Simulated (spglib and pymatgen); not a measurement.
Space group Pnma (No. 62); a = 7.6835 Å, b = 6.4825 Å, c = 7.2139 Å, α = 90.00°, β = 90.00°, γ = 90.00°

```tsv
atom	site	symmetry	x	y	z
Fe	4c	.m.	0.1677	0.2500	0.7156
Cu	4a	-1	0.0000	0.0000	0.0000
P	4c	.m.	0.3901	0.2500	0.1298
O	4c	.m.	0.0826	0.7500	0.1315
O	4c	.m.	0.2340	0.2500	0.9961
O	4c	.m.	0.0655	0.2500	0.4712
O	8d	1	0.3745	0.0568	0.2585
```

Which lines does a powder of this crystal give with Cu Kα radiation (λ = 1.54184 Å)?

Simulated powder pattern, Cu Kα, λ = 1.54184 Å (kinematic, ideal powder, no thermal factors, no anomalous dispersion; the 30 strongest lines at most, above 1 %, up to 2θ = 90°):

```tsv
2θ (°)	d (Å)	I/Imax (%)	hkl
16.86	5.259	48	(101)
18.40	4.822	23	(011)
23.15	3.842	15	(200)
26.28	3.391	84	(201)
27.31	3.265	17	(102)
27.52	3.241	9.6	(020)
29.73	3.005	12	(211)
30.66	2.916	12	(112)
32.45	2.759	100	(121)
34.10	2.630	38	(202)
36.26	2.477	32	(220)
37.25	2.414	24	(301)
37.30	2.411	18	(022)
39.16	2.300	14	(122)
39.26	2.295	20	(103)
43.73	2.070	12	(031)
44.36	2.042	10	(222)
44.45	2.038	9.5	(203)
46.94	1.936	11	(321)
48.61	1.873	9.0	(123)
50.61	1.803	10	(004)
54.09	1.695	22	(402)
55.62	1.652	10	(420)
56.81	1.621	21	(040)
58.28	1.583	10	(214)
59.99	1.542	27	(323)
63.84	1.458	16	(224)
67.94	1.380	9.2	(242)
72.58	1.303	10.0	(234)
85.95	1.131	11	(622)
```

Structure: Materials Project mp-505811, relaxed with DFT. (spglib and pymatgen; tolerance 0.01 Å.)
